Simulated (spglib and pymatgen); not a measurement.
Space group I4₁/a, origin choice 1 (No. 88); a = 5.684 Å, b = 5.684 Å, c = 12.522 Å, α = 90.00°, β = 90.00°, γ = 90.00°

```tsv
atom	site	symmetry	x	y	z
K	4b	-4..	0.0000	0.0000	0.5000
Re	4a	-4..	0.0000	0.0000	0.0000
O	16f	1	0.2183	0.3737	0.1707
```

Q: Treat the ions as point charges K +1, Re +7, O -2: what are the Madelung potentials and the lattice sum per formula unit?

A: Ewald energy -352.05 eV per KReO4 (-33967 kJ/mol). Potentials: K (4b) -14.70 V, Re (4a) -65.97 V, O (16f) 28.45 V (zero of potential: the cell average). This is the point-charge term alone, without repulsion, polarisation or covalency.

Structure: Materials Project mp-4757, relaxed with DFT. (spglib and pymatgen; tolerance 0.01 Å.)
